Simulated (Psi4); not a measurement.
Interaction energy of F2 ··· Br- (SMILES FF and [Br-]) (charge -1). Monomers: optimised at B3LYP-D3(BJ) (def2-TZVP), held rigid. Orientation: lowest of the rigid-body minima from ten starts at GFN2-xTB. The monomers approach along the line of their centres of mass (distance R); nothing else relaxes.

Computed with Psi4 with SAPT0/jun-cc-pVDZ, frozen core.

Components in kJ/mol:

```csv
R / Å,electrostatics,exchange,induction,dispersion,total
5.02,-0.05,0.47,-1.05,-0.31,-0.94
5.14,-0.01,0.35,-0.95,-0.26,-0.87
5.30,0.02,0.23,-0.83,-0.21,-0.79
5.55,0.05,0.13,-0.69,-0.15,-0.67
5.67,0.05,0.09,-0.63,-0.13,-0.61
6.01,0.05,0.04,-0.50,-0.09,-0.49
6.27,0.05,0.02,-0.42,-0.06,-0.41
6.51,0.04,0.01,-0.36,-0.05,-0.35
6.98,0.03,0.00,-0.27,-0.03,-0.26
7.67,0.02,0.00,-0.19,-0.02,-0.18
8.67,0.01,0.00,-0.11,-0.01,-0.11
10.09,0.01,0.00,-0.06,0.00,-0.06
```
